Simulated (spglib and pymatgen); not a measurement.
# La3AlCrS7: a form to analyse

La3AlCrS7: hexagonal, a = 10.2141 Å, b = 10.2141 Å, c = 6.0504 Å, α = 90.00°, β = 90.00°, γ = 120.00°.

Question: Compute d for (-2 -1 3) and (1 3 -2) and their interplanar angle.

Answer: d(-2 -1 3) = 1.727 Å, d(1 3 -2) = 1.905 Å, angle between normals 153.7°; both lie in the zone [-7 -1 -5].

Question: Give the spacings of the planes (021) and (130) and the angle between them.

Answer: d(021) = 3.571 Å, d(130) = 2.453 Å, angle between normals 38.4°; both lie in the zone [-3 1 -2].

Question: Compute d for (0 -1 2) and (130) and their interplanar angle.

Answer: d(0 -1 2) = 2.862 Å, d(130) = 2.453 Å, angle between normals 108.3°; both lie in the zone [-6 2 1].

Structure: Materials Project mp-861904, relaxed with DFT. (spglib and pymatgen; tolerance 0.01 Å.)
